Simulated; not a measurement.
Reaction: C2H6O2 (SMILES OCCO) → HO (SMILES [OH], doublet) + C2H5O (SMILES OC[CH2], doublet) (the C-O bond breaks)
Each species at its own B3LYP-D3(BJ)/def2-TZVP minimum, one conformer.

Total energies in hartree. Open shells are spin-unrestricted; no spin-orbit coupling. Correlated methods leave the cores frozen. No relativity.

```csv
species,HF/cc-pVTZ,CCSD(T)/cc-pVTZ,HF/cc-pVQZ,CCSD(T)/cc-pVQZ,CCSD(T)/cc-pVDZ,CCSDT(Q)/cc-pVDZ
1: C2H6O2 (SMILES OCCO),-229.02671,-229.91874,-229.04470,-229.99323,-229.66775,-229.67002
"2: HO (SMILES [OH], doublet)",-75.41896,-75.63769,-75.42557,-75.66159,-75.55935,-75.55979
"3: C2H5O (SMILES C(O)[CH2], doublet)",-153.50816,-154.12077,-153.51994,-154.16940,-153.95376,-153.95544
```

**Question.** Work out the bond dissociation energy (electronic) in kcal/mol: take Hartree-Fock from cc-pVQZ, extrapolate the CCSD(T) correlation energy as X^-3 (X = 3, 4), and add CCSDT(Q) - CCSD(T) in cc-pVDZ. 1 hartree = 627.51 kcal/mol.

**Answer.** 
Species 1: correlation (64·(-0.94853) - 27·(-0.89203))/37 = -0.98976; step -0.00227; E1 = -229.04470 + (-0.98976) + (-0.00227) = -230.03673
Species 2: correlation (64·(-0.23602) - 27·(-0.21873))/37 = -0.24864; step -0.00044; E2 = -75.42557 + (-0.24864) + (-0.00044) = -75.67465
Species 3: correlation (64·(-0.64946) - 27·(-0.61261))/37 = -0.67635; step -0.00168; E3 = -153.51994 + (-0.67635) + (-0.00168) = -154.19797
-1·E1 +1·E2 +1·E3 = 0.16411 hartree = 103.0 kcal/mol.
